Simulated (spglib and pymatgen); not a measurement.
Space group P4/nmm, origin choice 1 (No. 129); a = b = 4.085 Å, c = 6.829 Å, α = β = γ = 90.00°

```tsv
atom	site	symmetry	x	y	z
Pr	2c	4mm	0.0000	0.5000	0.1751
Cl	2c	4mm	0.5000	0.0000	0.3720
O	2a	-4m2	0.0000	0.0000	0.0000
```

List all atoms of the conventional cell.

6 atoms, in fractional coordinates:

```json
[
 {"atom": "Pr", "x": "0.0000", "y": "0.5000", "z": "0.1751"},
 {"atom": "Pr", "x": "0.5000", "y": "0.0000", "z": "0.8249"},
 {"atom": "Cl", "x": "0.0000", "y": "0.5000", "z": "0.6280"},
 {"atom": "Cl", "x": "0.5000", "y": "0.0000", "z": "0.3720"},
 {"atom": "O", "x": "0.0000", "y": "0.0000", "z": "0.0000"},
 {"atom": "O", "x": "0.5000", "y": "0.5000", "z": "0.0000"}
]
```

The structure is the DFT-relaxed one (GGA, GGA+U or r2SCAN) of Materials Project entry mp-27984. By spglib and pymatgen, symprec 0.01 Å.
